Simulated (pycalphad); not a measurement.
CALPHAD calculation (pycalphad, COST 507 light-alloy database (1999)), 1 atm. These are 1990s assessments: newer ones move some temperatures and phases. Phase fractions are per mole of atoms.

**Question.** Compare equilibrium and Scheil-Gulliver solidification of Al-6.72Sn-0.6Zn (at.%).

**Answer.** Both start at the liquidus, 897 K. In full equilibrium the last liquid goes at 498 K (range 399 K), and at 460 K the alloy holds FCC_A1 + BCT_A5. With no diffusion in the solid (Scheil-Gulliver, steps of 2 K) the liquid lasts to an invariant point at 471 K (range 426 K), where the last 0.02 of it freezes; the solid then holds FCC_A1 0.93, BCT_A5 0.07, HCP_ZN under 0.01.

```json
[
 {"last step ahead of the change, T (K)": "897", "liquid left there": "1.00", "liquid composition there (at.%)": "6.7 Sn, 0.60 Zn", "solids forming below it": "FCC_A1"},
 {"last step ahead of the change, T (K)": "494", "liquid left there": "0.07", "liquid composition there (at.%)": "94.4 Sn, 4.0 Zn", "solids forming below it": "BCT_A5 + FCC_A1"},
 {"last step ahead of the change, T (K)": "471", "liquid left there": "0.02", "liquid composition there (at.%)": "85.4 Sn, 13.4 Zn", "solids forming below it": "BCT_A5 + FCC_A1 + HCP_ZN"}
]
```
Solids once formed stay as they are in this model, so peritectic reactions do not proceed; the changes are located to one step.

FCC_A1 is fcc; HCP_ZN is hcp (Zn); BCT_A5 is bct (Sn).
